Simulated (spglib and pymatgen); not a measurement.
Space group P-3m1 (No. 164); a = b = 4.493 Å, c = 7.770 Å, α = β = 90.00°, γ = 120.00°

```tsv
atom	site	symmetry	x	y	z
Ba	1a	-3m.	0.0000	0.0000	0.0000
Mg	2d	3m.	0.6667	0.3333	0.3773
As	2d	3m.	0.3333	0.6667	0.2752
```

The cell is strained by -2 % along [110]; perpendicular directions and fractional coordinates are kept.

**Question.** Give the symmetry of the changed crystal and its independent sites.

**Answer.** Monoclinic, point group 2/m (order 4, from 12), Pearson symbol mS10. (No energy is implied.) Sites in one of the equivalent settings:

Space group C2/m (No. 12); a = 7.7821 Å, b = 4.4031 Å, c = 7.7701 Å, α = β = γ = 90.00°

```
atom  site  symmetry       x       y       z
----  ----  --------  ------  ------  ------
Ba      2a       2/m  0.0000  0.0000  0.0000
Mg      4i         m  0.3333  0.0000  0.6227
As      4i         m  0.3333  0.0000  0.2752
```

Coordinates from mp-8280 of the Materials Project (computed, not measured). (spglib and pymatgen; tolerance 0.01 Å.)
